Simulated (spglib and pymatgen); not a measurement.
Space group P6₃/mmc (No. 194); a = 5.644 Å, b = 5.644 Å, c = 13.690 Å, α = 90.00°, β = 90.00°, γ = 120.00°

```tsv
atom	site	symmetry	x	y	z
Ba	2b	-6m2	0.0000	0.0000	0.2500
Ba	4f	3m.	0.3333	0.6667	0.0905
Fe	2a	-3m.	0.0000	0.0000	0.0000
Fe	4f	3m.	0.6667	0.3333	0.1559
O	6h	mm2	0.5223	0.0445	0.2500
O	12k	.m.	0.3448	0.1724	0.0833
```

Primitive lattice vectors (Å):
```
 5.6445   0.0000   0.0000
-2.8222   4.8883   0.0000
 0.0000   0.0000  13.6905
```

Q: Give the reciprocal lattice vectors (with 2π) and the volume of the Brillouin zone.

A: rows in 1/Å:
```
1.1132  0.6427  0.0000
0.0000  1.2854  0.0000
0.0000  0.0000  0.4589
```

Zone volume 0.6567 Å⁻³.

Q: How many irreducible k-points remain of a Γ-centred 5×5×2 mesh, with time reversal?

A: 10 of 50.

Coordinates from mp-1192651 of the Materials Project (computed, not measured). Worked out with spglib and pymatgen to 0.01 Å.
